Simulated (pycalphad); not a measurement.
Computed with pycalphad from the COST 507 light-alloy database (1999), at 1 atm. The database dates from 1999; later assessments differ in places, in temperatures and in the compounds included. Kinetics are ignored, which matters at the lower temperatures.

## Cu-2Ni (at.%): equilibrium cooling sequence

```tsv
T (°C)	phases above	phases below
1096.8	liquid	fcc + liquid
1092.6	fcc + liquid	fcc
```

Changes were sought between steps of 40 K, so a narrower field can be missed.
